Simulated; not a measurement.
Planning a run of the program on SiC (Moissanite). The input:

```yaml
crystal:
  lattice:
    - [3.081, 0.0, 0.0]
    - [-1.5405, 2.6682242691, 0.0]
    - [0.0, 0.0, 15.1248]
  atoms:
    - { symbol: Si, position: [0.0, 0.0, 0.0] }
    - { symbol: Si, position: [0.0, 0.0, 0.5] }
    - { symbol: Si, position: [0.3333333333, 0.6666666667, 0.1664] }
    - { symbol: Si, position: [0.6666666667, 0.3333333333, 0.6664] }
    - { symbol: Si, position: [0.6666666667, 0.3333333333, 0.3329] }
    - { symbol: Si, position: [0.3333333333, 0.6666666667, 0.8329] }
    - { symbol: C, position: [0.3333333333, 0.6666666667, 0.0412] }
    - { symbol: C, position: [0.6666666667, 0.3333333333, 0.5412] }
    - { symbol: C, position: [0.6666666667, 0.3333333333, 0.208] }
    - { symbol: C, position: [0.3333333333, 0.6666666667, 0.708] }
    - { symbol: C, position: [0.0, 0.0, 0.3746] }
    - { symbol: C, position: [0.0, 0.0, 0.8746] }
kpoints:
  mp_grid: { grid: [6, 6, 2] }
hamiltonian:
  xc: pbe
  pseudopotentials: { kind: paw, paw: { folder: soft_1 } }
scf:
  occupations: { method: fixed }
gw:
  n_empty_bands: 202
  ecut_chi: 150
  qp_bands: [v1, c1]
  qp_kpoints: []
  bse:
    transition_bands: [v15, c8]
    qp_source: scissors
    spin: singlet
    broadening: 0.15
    e_max: 9
    de: 0.1
    n_excitons: 12
    scissors: 0.0
```

```sh
dft run input.yaml --threads 3 --pin off --max-ram 92160MiB --backend cuda --events-out ev --progress --plain --runs-dir out --devices 1 --max-vram 13GiB
```

Q: How long will it take on 1 × NVIDIA H100 80GB HBM3 (shared by 6 runs) with 3 threads of AMD EPYC 7R13 (Zen 3), shared host, and how much memory?

It took 21 s; on shared hardware allow 11 s to 43 s. Peak host memory was 2.0 GiB. The sizes that set the cost: 2415 plane waves a state, 14 irreducible k points, 226 bands summed, 493 plane waves in the screening, 8960 rows in the electron-hole matrix and 9 SCF cycles.

The kernel grows as the square of the matrix size, and full diagonalisation as its cube.

[Paths, hosts, dates, memory and timing lines, banners, echoed tables and standing remarks are left out of the program output.]

[Logs are printed without paths, hosts, clocks, repeated set-up lines and the standing remarks that a program may print on its own settings, such as how far it seeks lower states.]

[Runs of the session that timed out or met a known fault of the program may be left out.]

[Cells called generated may have been cut or substituted from an entry of the Crystallography Open Database or the Materials Project.]

[Hosts, paths, dates, database ids (printed as entryN), source tags and the programs' standing remarks are cut or masked in the printed files.]
